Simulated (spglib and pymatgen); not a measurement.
A powder of Pr$_{2}$Co$_{5}$B$_{2}$ is hexagonal.

Simulated powder pattern, Mo Kα, λ = 0.71073 Å (kinematic, ideal powder, no thermal factors, no anomalous dispersion; the 18 strongest lines at most, above 1 %, up to 2θ = 45°):

```csv
2θ (°),I/Imax (%)
9.24,17
15.13,23
15.65,41
16.17,12
16.80,100
17.63,18
18.09,30
18.21,89
19.84,94
27.98,50
27.99,10.0
29.95,27
31.61,33
32.23,28
36.00,20
42.71,11
43.08,11
44.10,14
```

### Question
Index the lines and give the lattice centring and cell parameters.

### Answer
Centring P, a = 5.220 Å, b = 5.220 Å, c = 20.200 Å, α = 90.00°, β = 90.00°, γ = 120.00°. Lines: 9.24° (1 0 -1 1), 15.13° (1 0 -1 6), 15.65° (1 1 -2 0), 16.17° (1 1 -2 2), 16.80° (1 0 -1 7), 17.63° (1 1 -2 4), 18.09° (2 0 -2 0), 18.21° (2 0 -2 1), 19.84° (1 1 -2 6)+(2 0 -2 4), 27.98° (2 1 -3 7)+(3 0 -3 3), 27.99° (1 0 -1 13), 29.95° (3 0 -3 6), 31.61° (2 2 -4 0), 32.23° (2 0 -2 13), 36.00° (3 1 -4 7), 42.71° (3 2 -5 7)+(4 1 -5 3), 43.08° (2 2 -4 14)+(3 0 -3 16), 44.10° (4 1 -5 6). The structure behind the pattern has space group P6₃/mmc (No. 194); the lines alone need not fix it.

The structure is the DFT-relaxed one (GGA, GGA+U or r2SCAN) of Materials Project entry mp-1200180. Analysis: spglib and pymatgen, 0.01 Å.
